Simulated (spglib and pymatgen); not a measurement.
Space group Fm-3m (No. 225); a = 9.348 Å, b = 9.348 Å, c = 9.348 Å, α = 90.00°, β = 90.00°, γ = 90.00°

| atom | site | symmetry | x | y | z |
|---|---|---|---|---|---|
| Cs | 8c | -43m | 0.2500 | 0.2500 | 0.2500 |
| Ag | 4b | m-3m | 0.5000 | 0.5000 | 0.5000 |
| Bi | 4a | m-3m | 0.0000 | 0.0000 | 0.0000 |
| F | 24e | 4m.m | 0.0000 | 0.0000 | 0.2413 |

Question: Generate every atomic position in the conventional cell.

Answer: 40 atoms, in fractional coordinates:

```csv
atom,x,y,z
Cs,0.2500,0.2500,0.2500
Cs,0.2500,0.2500,0.7500
Cs,0.2500,0.7500,0.2500
Cs,0.2500,0.7500,0.7500
Cs,0.7500,0.2500,0.2500
Cs,0.7500,0.2500,0.7500
Cs,0.7500,0.7500,0.2500
Cs,0.7500,0.7500,0.7500
Ag,0.0000,0.0000,0.5000
Ag,0.0000,0.5000,0.0000
Ag,0.5000,0.0000,0.0000
Ag,0.5000,0.5000,0.5000
Bi,0.0000,0.0000,0.0000
Bi,0.0000,0.5000,0.5000
Bi,0.5000,0.0000,0.5000
Bi,0.5000,0.5000,0.0000
F,0.0000,0.0000,0.2413
F,0.0000,0.0000,0.7587
F,0.0000,0.2413,0.0000
F,0.0000,0.2587,0.5000
F,0.0000,0.5000,0.2587
F,0.0000,0.5000,0.7413
F,0.0000,0.7413,0.5000
F,0.0000,0.7587,0.0000
F,0.2413,0.0000,0.0000
F,0.2413,0.5000,0.5000
F,0.2587,0.0000,0.5000
F,0.2587,0.5000,0.0000
F,0.5000,0.0000,0.2587
F,0.5000,0.0000,0.7413
F,0.5000,0.2413,0.5000
F,0.5000,0.2587,0.0000
F,0.5000,0.5000,0.2413
F,0.5000,0.5000,0.7587
F,0.5000,0.7413,0.0000
F,0.5000,0.7587,0.5000
F,0.7413,0.0000,0.5000
F,0.7413,0.5000,0.0000
F,0.7587,0.0000,0.0000
F,0.7587,0.5000,0.5000
```

Structure: Materials Project mp-1114309, relaxed with DFT. Analysis: spglib and pymatgen, 0.01 Å.
